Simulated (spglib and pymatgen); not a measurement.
Space group Pnma (No. 62); a = 10.771 Å, b = 6.057 Å, c = 5.024 Å, α = 90.00°, β = 90.00°, γ = 90.00°

```tsv
atom	site	symmetry	x	y	z
Li	4a	-1	0.0000	0.0000	0.0000
Sc	4c	.m.	0.2718	0.2500	0.0038
Ge	4c	.m.	0.0901	0.2500	0.4497
O	4c	.m.	0.0971	0.2500	0.7964
O	4c	.m.	0.4419	0.2500	0.1995
O	8d	1	0.1731	0.0298	0.2851
```

Task: List the spots of the zero-order Laue zone for the beam along [210].

Result: one of each Friedel pair, out to 0.91 1/Å (kinematic intensities, thin crystal, no double diffraction; above 0.5 % of the strongest):

| hkl | g (1/Å) | d (Å) | I (%) |
|---|---|---|---|
| 1 -2 1 | 0.397 | 2.522 | 100 |
| 1 -2 -1 | 0.397 | 2.522 | 100 |
| 002 | 0.398 | 2.512 | 36 |
| 2 -4 0 | 0.686 | 1.458 | 0.7 |
| 1 -2 3 | 0.689 | 1.452 | 25 |
| 1 -2 -3 | 0.689 | 1.452 | 25 |
| 2 -4 1 | 0.714 | 1.400 | 0.5 |
| 2 -4 -1 | 0.714 | 1.400 | 0.5 |
| 2 -4 2 | 0.793 | 1.261 | 3.1 |
| 2 -4 -2 | 0.793 | 1.261 | 3.1 |
| 004 | 0.796 | 1.256 | 89 |
| 1 -2 4 | 0.867 | 1.154 | 13 |
| 1 -2 -4 | 0.867 | 1.154 | 13 |
| 2 -4 3 | 0.909 | 1.100 | 8.8 |
| 2 -4 -3 | 0.909 | 1.100 | 8.8 |

The structure is the DFT-relaxed one (GGA, GGA+U or r2SCAN) of Materials Project entry mp-504948. By spglib and pymatgen, symprec 0.01 Å.
